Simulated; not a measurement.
Time series of an NVE run of Li2O (antifluorite type), a model cell with F and charge-balancing vacancies on random sites, cell Li62O30F2, with the crystal as the starting point [in the run: it stayed crystalline; density 1.78 g/cm³, volume +12 % from the start crystal's]. These are r2SCAN (plane waves, PAW) values and carry that method's errors. Free energies are counted from the first row's. On the run's last frame a denser k-mesh moved the forces by 0.002 eV/Å rms, the static pressure by -0.01 GPa and the free energy by -1 meV/atom, which is about how far such values are converged.

```json
[
 {"t (fs)": "0.0", "F − F0 (eV)": "0.000", "E_kin (eV)": "14.759", "P (GPa)": "0.42", "gap at the supercell's Γ (eV)": "3.76"},
 {"t (fs)": "105.0", "F − F0 (eV)": "-2.320", "E_kin (eV)": "17.075", "P (GPa)": "0.48", "gap at the supercell's Γ (eV)": "3.16"},
 {"t (fs)": "210.0", "F − F0 (eV)": "-0.443", "E_kin (eV)": "15.203", "P (GPa)": "1.15", "gap at the supercell's Γ (eV)": "3.38"},
 {"t (fs)": "315.0", "F − F0 (eV)": "-2.815", "E_kin (eV)": "17.566", "P (GPa)": "-0.85", "gap at the supercell's Γ (eV)": "3.46"},
 {"t (fs)": "420.0", "F − F0 (eV)": "-1.303", "E_kin (eV)": "16.061", "P (GPa)": "0.42", "gap at the supercell's Γ (eV)": "3.44"},
 {"t (fs)": "525.0", "F − F0 (eV)": "0.356", "E_kin (eV)": "14.407", "P (GPa)": "0.49", "gap at the supercell's Γ (eV)": "3.77"},
 {"t (fs)": "630.0", "F − F0 (eV)": "-1.497", "E_kin (eV)": "16.255", "P (GPa)": "0.20", "gap at the supercell's Γ (eV)": "3.85"},
 {"t (fs)": "735.0", "F − F0 (eV)": "-2.494", "E_kin (eV)": "17.254", "P (GPa)": "0.12", "gap at the supercell's Γ (eV)": "3.80"},
 {"t (fs)": "840.0", "F − F0 (eV)": "0.241", "E_kin (eV)": "14.518", "P (GPa)": "-0.06", "gap at the supercell's Γ (eV)": "3.73"},
 {"t (fs)": "945.0", "F − F0 (eV)": "-2.144", "E_kin (eV)": "16.907", "P (GPa)": "0.47", "gap at the supercell's Γ (eV)": "3.23"},
 {"t (fs)": "1050.0", "F − F0 (eV)": "-2.017", "E_kin (eV)": "16.771", "P (GPa)": "0.34", "gap at the supercell's Γ (eV)": "3.20"},
 {"t (fs)": "1155.0", "F − F0 (eV)": "-1.428", "E_kin (eV)": "16.184", "P (GPa)": "0.37", "gap at the supercell's Γ (eV)": "3.91"},
 {"t (fs)": "1260.0", "F − F0 (eV)": "-4.002", "E_kin (eV)": "18.755", "P (GPa)": "0.05", "gap at the supercell's Γ (eV)": "3.52"},
 {"t (fs)": "1365.0", "F − F0 (eV)": "-1.436", "E_kin (eV)": "16.197", "P (GPa)": "0.54", "gap at the supercell's Γ (eV)": "3.23"},
 {"t (fs)": "1470.0", "F − F0 (eV)": "-1.974", "E_kin (eV)": "16.725", "P (GPa)": "-0.88", "gap at the supercell's Γ (eV)": "3.57"},
 {"t (fs)": "1575.0", "F − F0 (eV)": "-2.897", "E_kin (eV)": "17.654", "P (GPa)": "0.73", "gap at the supercell's Γ (eV)": "4.17"},
 {"t (fs)": "1680.0", "F − F0 (eV)": "-4.747", "E_kin (eV)": "19.497", "P (GPa)": "-0.44", "gap at the supercell's Γ (eV)": "4.04"},
 {"t (fs)": "1785.0", "F − F0 (eV)": "-2.281", "E_kin (eV)": "17.034", "P (GPa)": "0.41", "gap at the supercell's Γ (eV)": "3.88"},
 {"t (fs)": "1890.0", "F − F0 (eV)": "-2.557", "E_kin (eV)": "17.312", "P (GPa)": "-0.60", "gap at the supercell's Γ (eV)": "3.65"},
 {"t (fs)": "1995.0", "F − F0 (eV)": "-1.787", "E_kin (eV)": "16.550", "P (GPa)": "0.05", "gap at the supercell's Γ (eV)": "4.02"},
 {"t (fs)": "2100.0", "F − F0 (eV)": "-0.455", "E_kin (eV)": "15.217", "P (GPa)": "0.26", "gap at the supercell's Γ (eV)": "3.56"},
 {"t (fs)": "2205.0", "F − F0 (eV)": "-2.017", "E_kin (eV)": "16.771", "P (GPa)": "0.06", "gap at the supercell's Γ (eV)": "3.42"},
 {"t (fs)": "2310.0", "F − F0 (eV)": "-3.374", "E_kin (eV)": "18.118", "P (GPa)": "0.28", "gap at the supercell's Γ (eV)": "3.75"},
 {"t (fs)": "2415.0", "F − F0 (eV)": "-3.159", "E_kin (eV)": "17.904", "P (GPa)": "-0.59", "gap at the supercell's Γ (eV)": "3.39"},
 {"t (fs)": "2520.0", "F − F0 (eV)": "0.086", "E_kin (eV)": "14.675", "P (GPa)": "0.12", "gap at the supercell's Γ (eV)": "3.21"},
 {"t (fs)": "2625.0", "F − F0 (eV)": "-1.140", "E_kin (eV)": "15.901", "P (GPa)": "-0.51", "gap at the supercell's Γ (eV)": "4.01"},
 {"t (fs)": "2730.0", "F − F0 (eV)": "-0.303", "E_kin (eV)": "15.063", "P (GPa)": "1.01", "gap at the supercell's Γ (eV)": "3.83"},
 {"t (fs)": "2835.0", "F − F0 (eV)": "-1.544", "E_kin (eV)": "16.300", "P (GPa)": "-0.33", "gap at the supercell's Γ (eV)": "3.81"},
 {"t (fs)": "2940.0", "F − F0 (eV)": "-2.518", "E_kin (eV)": "17.273", "P (GPa)": "0.10", "gap at the supercell's Γ (eV)": "3.69"},
 {"t (fs)": "3045.0", "F − F0 (eV)": "-1.181", "E_kin (eV)": "15.940", "P (GPa)": "0.55", "gap at the supercell's Γ (eV)": "3.74"},
 {"t (fs)": "3150.0", "F − F0 (eV)": "-1.265", "E_kin (eV)": "16.022", "P (GPa)": "-0.27", "gap at the supercell's Γ (eV)": "3.50"}
]
```

Problem. Estimate the mean temperature and pressure of the run and judge its energy conservation.

Solution. With 3N − 3 = 279 degrees of freedom, T = 2⟨E_kin⟩/((3N − 3)k_B) = 1367 ± 3 K over all steps; mean pressure 0.16 ± 0.06 GPa; F + E_kin drifts by 0.01 meV/atom per ps, negligible against the kinetic energy of 176 meV/atom. The gap at the supercell's Γ point averages 3.65 eV.
